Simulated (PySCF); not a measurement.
Gas-phase reaction: 2 GaH + 6 F → 2 GaF₃ + H₂

Computed with PySCF (xtb for GFN2) and rigid-rotor harmonic-oscillator thermochemistry at 1 bar. † marks an energy on the PBE0/def2-TZVP geometry and frequencies; other levels use their own. CCSD(T) freezes the core. 6-31G* has spherical d functions here. Open shells (unrestricted): F (multiplicity 2, electronic degeneracy 6); the rest are closed-shell singlets. GFN2 has no spin-polarisation term. Spin-orbit splitting is ignored; it lowers the true energy and changes the entropy of F. B3LYP is the form with VWN-RPA correlation. Ga: all electrons, no relativistic terms. GaH: computed as isolated molecules; such fragments, hydroxides, amides, oligomers or adducts are transient or little studied in the gas. CCSD(T) isn't extrapolated to the basis-set limit; its ΔH°(298 K) is -2530.9 kJ in def2-SVP and -2638.1 kJ in def2-TZVPP. The harmonic model lacks anharmonicity and excited electronic states, which grow with temperature; levels with a mode under 35 cm⁻¹ are left out.

```tsv
level	ΔE electronic, kJ	ΔH°(298 K), kJ	ΔS°(298 K), J/K	ΔG°(1800 K), kJ
B3LYP/6-31G*	-2590	-2564	-647	-1386
CCSD(T)/def2-TZVPP†	-2663	-2638	-647	-1460
GFN2-xTB	-2573	-2551	-617	-1432
PBE/def2-TZVP†	-2746	-2722	-647	-1544
PBE0/def2-TZVP	-2619	-2594	-647	-1416
r2SCAN/def2-TZVP†	-2717	-2692	-647	-1514
ωB97M-V/def2-TZVP†	-2659	-2634	-647	-1457
ωB97X-V/def2-TZVP†	-2692	-2667	-647	-1489
```
ΔH° is lowest at PBE/def2-TZVP† and highest at GFN2-xTB. No reference value is set beside these.
